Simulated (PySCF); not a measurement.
Ligand exchange on a metal centre used in film growth or etching (Zr F-OH). Gas-phase values, no solvent. One relaxed conformer stands for each flexible species; it need not be the lowest.

The charge on the central atom (Mulliken) from two functionals at the same geometries (r2SCAN-D4/def2-SVP), both in PySCF: PBE-D3(BJ)/def2-TZVP and TPSSh-D3(BJ)/def2-TZVP. 

```json
[
 {"species": "0 of 4 F replaced by OH ([Zr(F)4])", "PBE-D3(BJ)/def2-TZVP (e)": "1.63", "TPSSh-D3(BJ)/def2-TZVP (e)": "1.81"},
 {"species": "1 of 4 F replaced by OH ([Zr(F)3(OH)])", "PBE-D3(BJ)/def2-TZVP (e)": "1.63", "TPSSh-D3(BJ)/def2-TZVP (e)": "1.82"},
 {"species": "2 of 4 F replaced by OH", "PBE-D3(BJ)/def2-TZVP (e)": "1.62", "TPSSh-D3(BJ)/def2-TZVP (e)": "1.82"},
 {"species": "3 of 4 F replaced by OH", "PBE-D3(BJ)/def2-TZVP (e)": "1.62", "TPSSh-D3(BJ)/def2-TZVP (e)": "1.83"},
 {"species": "4 of 4 F replaced by OH", "PBE-D3(BJ)/def2-TZVP (e)": "1.62", "TPSSh-D3(BJ)/def2-TZVP (e)": "1.85"}
]
```

Over these rows, drawn at random from the members with no instability flagged (it was tested for open shells, ions and some series alone), PBE minus TPSSh-D3(BJ): mean -0.20 e, from -0.23 e to -0.18 e.
